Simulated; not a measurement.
A set of cells, compared by their volume per atom.

Cell A: Zn3N2 (anti-bixbyite, Ia-3), 40 atoms in the cell; this is a cell whose start was taken from, or built on, an entry of a structure database, and that this text hasn't matched to a measured one, k-point mesh 5×5×5 on the run's own vectors.
```yaml
crystal:
  lattice:
    - [-4.91955, 4.91955, 4.91955]
    - [4.91955, -4.91955, 4.91955]
    - [4.91955, 4.91955, -4.91955]
  atoms:
    - { symbol: Zn, position: [0.27789, 0.74964, 0.22864] }
    - { symbol: Zn, position: [0.72211, 0.25036, 0.77136] }
    - { symbol: Zn, position: [0.47900, 0.75036, 0.02825] }
    - { symbol: Zn, position: [0.52100, 0.24964, 0.97175] }
    - { symbol: Zn, position: [0.22211, 0.45075, 0.47175] }
    - { symbol: Zn, position: [0.77789, 0.54925, 0.52825] }
    - { symbol: Zn, position: [0.02100, 0.04925, 0.27136] }
    - { symbol: Zn, position: [0.97900, 0.95075, 0.72864] }
    - { symbol: Zn, position: [0.04925, 0.27136, 0.02100] }
    - { symbol: Zn, position: [0.95075, 0.72864, 0.97900] }
    - { symbol: Zn, position: [0.45075, 0.47175, 0.22211] }
    - { symbol: Zn, position: [0.54925, 0.52825, 0.77789] }
    - { symbol: Zn, position: [0.75036, 0.02825, 0.47900] }
    - { symbol: Zn, position: [0.24964, 0.97175, 0.52100] }
    - { symbol: Zn, position: [0.74964, 0.22864, 0.27789] }
    - { symbol: Zn, position: [0.25036, 0.77136, 0.72211] }
    - { symbol: Zn, position: [0.02825, 0.47900, 0.75036] }
    - { symbol: Zn, position: [0.97175, 0.52100, 0.24964] }
    - { symbol: Zn, position: [0.22864, 0.27789, 0.74964] }
    - { symbol: Zn, position: [0.77136, 0.72211, 0.25036] }
    - { symbol: Zn, position: [0.27136, 0.02100, 0.04925] }
    - { symbol: Zn, position: [0.72864, 0.97900, 0.95075] }
    - { symbol: Zn, position: [0.47175, 0.22211, 0.45075] }
    - { symbol: Zn, position: [0.52825, 0.77789, 0.54925] }
    - { symbol: N, position: [0.73163, 0.75000, 0.48163] }
    - { symbol: N, position: [0.26837, 0.25000, 0.51837] }
    - { symbol: N, position: [0.76837, 0.25000, 0.01837] }
    - { symbol: N, position: [0.23163, 0.75000, 0.98163] }
    - { symbol: N, position: [0.25000, 0.01837, 0.76837] }
    - { symbol: N, position: [0.75000, 0.98163, 0.23163] }
    - { symbol: N, position: [0.75000, 0.48163, 0.73163] }
    - { symbol: N, position: [0.25000, 0.51837, 0.26837] }
    - { symbol: N, position: [0.48163, 0.73163, 0.75000] }
    - { symbol: N, position: [0.51837, 0.26837, 0.25000] }
    - { symbol: N, position: [0.01837, 0.76837, 0.25000] }
    - { symbol: N, position: [0.98163, 0.23163, 0.75000] }
    - { symbol: N, position: [0.50000, 0.00000, 0.50000] }
    - { symbol: N, position: [0.50000, 0.50000, 0.00000] }
    - { symbol: N, position: [0.00000, 0.50000, 0.50000] }
    - { symbol: N, position: [0.00000, 0.00000, 0.00000] }
```

Cell B: Zn3N2 (anti-corundum, R-3c), 10 atoms in the cell; this is a cell whose start was taken from, or built on, an entry of a structure database, and that this text hasn't matched to a measured one, k-point mesh 8×8×8 on the run's own vectors.
```xyz
10
Lattice="-2.6613 4.6095 0.0000 -5.3226 0.0000 0.0000 -2.6613 1.5365 4.7574" Properties=species:S:1:pos:R:3 pbc="T T T"
N     -7.9840     4.6095     2.0249
N     -2.6613     1.5365     2.7325
N     -5.3226     3.0730     0.3538
N     -5.3226     3.0730     4.4036
Zn    -4.2927     4.6095     3.5680
Zn    -6.3526     1.5365     1.1893
Zn    -7.1683     3.1967     3.5680
Zn    -3.4770     2.9493     1.1893
Zn    -4.5069     1.4128     3.5680
Zn    -6.1383     4.7332     1.1893
```

Computed with an electronic-structure code (plane waves, PAW), the program's default PAW set. Each column's cells are at rest at that level. The structures are the rest points that the relaxations reached, not proven lowest. Larger cells are relaxed from a start prepared with the learned potential CHGNet, on a coarser mesh till forces fall under 0.03 eV/Å, which some starts already meet. The meshes named are those of the closing points.

Values (Å³):

```
cell    PBE
----  -----
A     11.91
B     11.67
```

With PBE the value of A exceeds that of B by 0.24 Å³.

The program is a first-principles code.
